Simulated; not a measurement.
# Bethe-Salpeter calculation for Cs2HgSe2 (Pbam)

How strongly are electron and hole bound in Cs2HgSe2 (Pbam), and what does that do to ε₂?

Calculated with an electronic-structure code; G0W0 and the Bethe-Salpeter equation on PBE, plane waves, PAW.

Report form: the programs' logs are mostly left out.

## 1. The structure

It takes space group Pbam (No. 55, orthorhombic). Conventional cell: a = 8.185 Å, b = 10.330 Å, c = 4.711 Å, α = 90.00°, β = 90.00°, γ = 90.00°. Nearest to Cs lie 6 Se at 3.66 to 3.72 Å and 1 Cs at 3.87 Å. Nearest to Hg lie 2 Se at 2.41 Å. Nearest to Se lie 1 Hg at 2.41 Å and 6 Cs at 3.66 to 3.72 Å. Farther neighbours and most contacts between anions are not listed.

The cell and positions come from the Crystallography Open Database and are kept as given unless a step says otherwise. Spin-orbit coupling is left out unless a step names it.

## 2. The shift of the conduction bands

G0W0 replaces the xc potential by the self-energy, built once from these orbitals. Only a window of levels is corrected, while the sums run over the empty bands that the input names. This step takes PAW set soft_1 files.

This step: G0W0 on PBE, plane waves, PAW; PAW set soft_1.

input.yaml

```yaml
crystal:
  lattice:
    - [8.1849, 0.0, 0.0]
    - [0.0, 10.3302, 0.0]
    - [0.0, 0.0, 4.7112]
  atoms:
    - { symbol: Cs, position: [0.39222, 0.83311, 0.5] }
    - { symbol: Cs, position: [0.60778, 0.16689, 0.5] }
    - { symbol: Cs, position: [0.89222, 0.66689, 0.5] }
    - { symbol: Cs, position: [0.10778, 0.33311, 0.5] }
    - { symbol: Hg, position: [0.5, 0.5, 0.0] }
    - { symbol: Hg, position: [0.0, 0.0, 0.0] }
    - { symbol: Se, position: [0.23025, 0.59445, 0.0] }
    - { symbol: Se, position: [0.76975, 0.40555, 0.0] }
    - { symbol: Se, position: [0.73025, 0.90555, 0.0] }
    - { symbol: Se, position: [0.26975, 0.09445, 0.0] }
kpoints:
  mp_grid: { grid: [2, 2, 4] }
hamiltonian:
  xc: pbe
  pseudopotentials: { kind: paw, paw: { folder: soft_1 } }
scf:
  occupations: { method: fixed }
gw:
  n_empty_bands: 1043
  ecut_chi: 110.0
  qp_bands: [v3, c3]
  qp_kpoints: band_edges
  screening: { model: contour_deformation }
```

The run is started by

```sh
dft run input.yaml --threads 2 --pin off --max-ram 92160MiB --backend cuda --events-out ev --progress --plain --runs-dir out --devices 1 --max-vram 13GiB
```

It took 85 s on 1 × NVIDIA H100 80GB HBM3 (shared by 6 runs) with 2 threads of AMD EPYC 7R13 (Zen 3), shared host; peak memory 5.3 GiB.

This step gave:

* bands summed: 1113
* RPA ε∞ on this mesh (eigenvalues): 3.318, 3.607, 4.578
* plane waves in the screening matrix: 1017
* q-points in the mesh: 16
* G0W0 gap on the mesh: 3.446 eV
* k of the valence top: -0.5, 0, 0
* k of the conduction bottom: 0, 0, 0
* starting gap on the mesh: 2.004 eV
* Z at the valence top: 0.7532
* Z at the conduction bottom: 0.8032
* least direct G0W0 gap on the computed points: 3.481 eV

The gap on the mesh goes from 2.00 eV to 3.45 eV, a correction of +1.44 eV. Between the two edge states, bare exchange in place of the xc potential would open the gap by 6.40 eV, and correlation takes back 4.96 eV.

The least gap on the mesh changes by +1.442 eV and the levels at the start's least direct gap part by 1.450 eV; the latter is taken as a rigid shift (scissors) of the empty bands in the next step.

## 3. The Bethe-Salpeter equation

Optical absorption needs the electron-hole interaction, solved here in a basis of vertical transitions on the mesh. The screening is rebuilt for this mesh, statically, with 647 empty bands and 150 eV, which need not match the G0W0 run that gave the shift.

This step: Bethe-Salpeter equation with static RPA screening on PBE, plane waves, PAW; PAW set soft_1.

Changes to input.yaml since step 2:

```diff
@@ -24,6 +24,14 @@
 gw:
-  n_empty_bands: 1043
-  ecut_chi: 110.0
-  qp_bands: [v3, c3]
-  qp_kpoints: band_edges
-  screening: { model: contour_deformation }
+  n_empty_bands: 647
+  ecut_chi: 150
+  qp_bands: [v1, c1]
+  qp_kpoints: []
+  bse:
+    transition_bands: [v12, c7]
+    qp_source: scissors
+    spin: both
+    broadening: 0.15
+    e_max: 9
+    de: 0.1
+    n_excitons: 12
+    scissors: 1.45
```

It took 58 s on 1 × NVIDIA H100 80GB HBM3 (shared by 6 runs) with 2 threads; peak memory 3.7 GiB; 98 s of CPU time.

bse_excitons_triplet.tsv:

```text
# bse excitons: channel = triplet (dark — its exciton energies are the physical product), n_excitons = 12 (ranked ascending in energy_ev)
# transition_bands = [59, 77] (1-based inclusive; [v12, c7]), kernel dimension D = 1488 (at most N_k N_v N_c = 16 x 12 x 8), memory of the matrices that symmetry leaves = 4449920 bytes
# qp_source = scissors, shift_ev = 1.450000
# broadening_ev = 0.150000
# hamiltonian = full (excitation and de-excitation coupled)
# exchange_cutoff = none
# solver = dense
# direct_gap_ev = 3.480727
# matrix_asymmetry = 1.022734e-17
# rank	energy_ev	weight_ang2	binding_ev
1	2.627665	0.000000e0	0.853062
2	2.637164	0.000000e0	0.843563
3	2.722690	0.000000e0	0.758037
4	2.791741	0.000000e0	0.688986
5	3.079781	1.315062e0	0.400946
6	3.087052	0.000000e0	0.393675
7	3.091745	1.358058e-2	0.388982
8	3.111630	1.783244e0	0.369097
9	3.161780	0.000000e0	0.318947
10	3.184577	0.000000e0	0.296150
11	3.200341	0.000000e0	0.280386
12	3.207018	1.661472e1	0.273709
```

Numbers from this step:

```
RPA ε∞ on this mesh (eigenvalues)                              : 3.316, 3.605, 4.576
lowest singlet exciton                                         : 2.837 eV
binding of the lowest state below the direct gap               : 0.6434 eV
first strong exciton (over a fiftieth of the strongest listed) : 3.217 eV
direct gap of the transition levels                            : 3.481 eV
transitions in the window                                      : 1488
lowest triplet exciton                                         : 2.628 eV
triplet binding                                                : 0.8531 eV
```

The binding is 1.1 times the screened Coulomb term of one mesh cell (0.59 eV), so it is not shown settled.

The lowest singlet stands at 2.837 eV, 0.643 eV under the least direct gap on its mesh.

Singlet. Lines of the exciton spectrum (strongest = 100):

```
position (eV)  lines merged             label  weight, relative
        2.837             1  binding 0.643 eV               0.0
        2.860             1  binding 0.621 eV               0.0
        2.980             1  binding 0.501 eV               0.0
        3.134             2  binding 0.347 eV               0.6
        3.142             1  binding 0.338 eV               0.0
        3.217             1  binding 0.264 eV                69
        3.241             1  binding 0.240 eV               0.0
        3.254             1  binding 0.227 eV               0.0
        3.269             1  binding 0.211 eV               100
        3.296             1  binding 0.184 eV               0.0
        3.302             1  binding 0.179 eV               0.0
```

Labels count from the least direct gap. A state built on deeper or higher bands can be bound though it lies near or above that gap.

The ε₂ has structure finer than the step of the table below, so its rows give means over 0.5 eV, whole bins alone (the curve runs from 0 to 9 eV). Peaks (eV: height): BSE xx 4.40: 4.90, 5.30: 4.70, 6.80: 5.66; BSE yy 3.30: 1.79, 4.40: 2.52, 5.30: 3.54, 7.00: 1.92; BSE zz 3.20: 1.24, 5.00: 2.59, 6.60: 3.73, 8.00: 1.11; no interaction, no local fields xx 5.80: 13.5; no interaction, no local fields yy 5.80: 4.90, 8.00: 1.60.

Lorentzian half-width 0.15 eV; transition window only. Limits: finite bands, cutoff and mesh; no spin-orbit coupling; coarse k mesh; exciton not shown settled in the k mesh. Table of ε₂ by photon energy; means over each step:

```
photon energy (eV)  BSE xx   BSE yy   BSE zz  no interaction, no local fields xx  no interaction, no local fields yy  no interaction, no local fields zz
               0.5  0.0135  0.00866  0.00584                              0.0152                             0.00629                             0.00366
               1.0  0.0291   0.0190   0.0128                              0.0322                              0.0133                             0.00776
               1.5  0.0503   0.0337   0.0228                              0.0534                              0.0222                              0.0129
               2.0  0.0844   0.0601   0.0412                              0.0831                              0.0347                              0.0202
               2.5   0.155    0.131   0.0951                               0.130                              0.0554                              0.0327
               3.0   0.437    0.703    0.578                               0.217                              0.0987                              0.0620
               3.5    1.91     1.18    0.727                               0.443                               0.291                               0.251
               4.0    3.18     1.85    0.840                                1.77                               0.938                               0.584
               4.5    4.40     2.26     1.04                                5.86                                1.86                               0.853
               5.0    4.27     2.30     2.20                                7.22                                3.00                               0.952
               5.5    4.07     2.93     1.49                                11.3                                3.75                                1.70
               6.0    4.18     2.45     1.52                                9.98                                3.62                                1.94
               6.5    4.66     1.65     2.52                                5.74                                2.37                                2.05
               7.0    4.35     1.71     1.44                                3.20                                1.37                                1.54
               7.5    1.87    0.945    0.829                                1.11                                1.12                                1.71
               8.0   0.698    0.868    0.861                               0.592                                1.49                                1.43
               8.5   0.341    0.513    0.428                               0.478                                1.34                                1.23
```

Lorentzian half-width 0.15 eV; transition window only. The ε₁ by photon energy:

```
photon energy (eV)  BSE xx  BSE yy   BSE zz  no interaction, no local fields xx  no interaction, no local fields yy  no interaction, no local fields zz
               0.0    3.14    2.25     1.90                                3.87                                2.26                                1.82
               0.5    3.16    2.26     1.91                                3.90                                2.27                                1.83
               1.0    3.23    2.31     1.94                                3.97                                2.30                                1.85
               1.5    3.36    2.39     2.00                                4.11                                2.36                                1.88
               2.0    3.58    2.54     2.10                                4.33                                2.45                                1.93
               2.5    3.94    2.81     2.29                                4.68                                2.60                                2.02
               3.0    4.67    3.48     2.77                                5.22                                2.83                                2.16
               3.5    5.50    2.65     2.07                                6.18                                3.29                                2.46
               4.0    5.10    3.14     2.25                                8.32                                3.40                                2.23
               4.5    3.05    2.06     2.43                                8.13                                3.86                                2.32
               5.0    2.79    2.31     1.68                                5.81                                3.12                                2.40
               5.5   0.931   0.520     1.02                                5.63                                2.55                                2.37
               6.0   0.997   0.402     1.43                               -3.81                              -0.215                                1.22
               6.5   0.622  0.0681     2.09                               -4.32                              -0.108                                1.53
               7.0   -2.78  0.0447   -0.399                               -4.45                              -0.376                               0.629
               7.5   -2.66  -0.154  -0.0122                               -3.10                               0.464                               0.214
               8.0   -1.55  -0.219    0.147                               -1.96                               0.285                               0.233
               8.5  -0.950  -0.231  -0.0257                               -1.34                              -0.177                               0.427
               9.0  -0.562  0.0476    0.320                               -1.09                              -0.430                              -0.394
```

## 4. The same with G0W0 levels in place of the rigid shift

Each level now takes its own G0W0 correction in place of one rigid shift; window or cutoffs may differ too, as the input shows.

Changes to input.yaml since step 3:

```diff
@@ -24,14 +24,13 @@
 gw:
-  n_empty_bands: 647
+  n_empty_bands: 1043
   ecut_chi: 150
   qp_bands: [v1, c1]
-  qp_kpoints: []
+  screening: { model: contour_deformation }
   bse:
-    transition_bands: [v12, c7]
-    qp_source: scissors
+    transition_bands: [v10, c7]
+    qp_source: gw
     spin: both
     broadening: 0.15
-    e_max: 9
-    de: 0.1
+    e_max: 7
+    de: 0.05
     n_excitons: 12
-    scissors: 1.45
```

Run time: 3.6 min. Hardware: 1 × NVIDIA H100 80GB HBM3 (shared by 6 runs) with 2 threads; peak memory 5.6 GiB; 6.4 min of CPU time.

This step gave:

- RPA ε∞ on this mesh (eigenvalues): 3.317, 3.606, 4.577
- lowest singlet exciton: 2.867 eV
- binding of the lowest state below the direct gap: 0.6277 eV
- first strong exciton (over a fiftieth of the strongest listed): 3.228 eV
- direct gap of the transition levels: 3.495 eV
- transitions in the window: 1240
- lowest triplet exciton: 2.675 eV
- triplet binding: 0.8194 eV

The binding is 1.1 times the screened Coulomb term of one mesh cell (0.59 eV), so it is not shown settled.

The lowest singlet stands at 2.867 eV, 0.628 eV under the least direct gap on its mesh; the first exciton run gave 2.837 eV and 0.643 eV.

(Continued in part 2 of 2.)

[Paths, hosts, dates, memory and timing lines, banners, echoed tables and standing remarks are left out of the program output.]

[Logs are printed without paths, hosts, clocks, repeated set-up lines and the standing remarks that a program may print on its own settings, such as how far it seeks lower states.]

[Runs of the session that timed out or met a known fault of the program may be left out.]

[Cells called generated may have been cut or substituted from an entry of the Crystallography Open Database or the Materials Project.]

[Hosts, paths, dates, database ids (printed as entryN), source tags and the programs' standing remarks are cut or masked in the printed files.]
